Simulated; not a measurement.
Armchair nanotubes of BN (monolayer of hexagonal BN): energy of curvature

Computed with PBE (plane waves to 420 eV, PAW).

Model cells with vacuum, atoms relaxed in the symmetry of the start, period relaxed; no spin polarisation, no spin-orbit coupling. d is the diameter as rolled. Energies count from the flat sheet. 9 of 16 runs at hand, spread evenly through the series. Cells whose bonds changed on relaxing and tubes under 5 Å are not counted.

| tube | d (Å) | energy over the sheet (eV/atom) | fit | residual |
|---|---|---|---|---|
| (5,5) | 6.92 | 0.108 | 0.108 | 0.000 |
| (7,7) | 9.69 | 0.056 | 0.055 | 0.001 |
| (10,10) | 13.85 | 0.027 | 0.027 | 0.000 |
| (12,12) | 16.62 | 0.019 | 0.019 | 0.000 |
| (14,14) | 19.39 | 0.014 | 0.014 | 0.000 |
| (15,15) | 20.77 | 0.012 | 0.012 | 0.000 |
| (18,18) | 24.93 | 0.008 | 0.008 | 0.000 |
| (20,20) | 27.70 | 0.007 | 0.007 | 0.000 |

Least squares on these 8 rows with b/d² gives b = 5.191; the standard error (residuals over rows less coefficients) is 0.0004 eV/atom. It is the least of the forms tried; the others: a + b/d^2, 0.0004 eV/atom.

Q: One run of the series is withheld: (22,22), d (Å) 30.47. What does the fit predict for it, and what does the run give?

A: The fit gives 0.006 eV/atom; the run gives 0.006 eV/atom. They agree to the digits shown. The row lies beyond the fitted range.
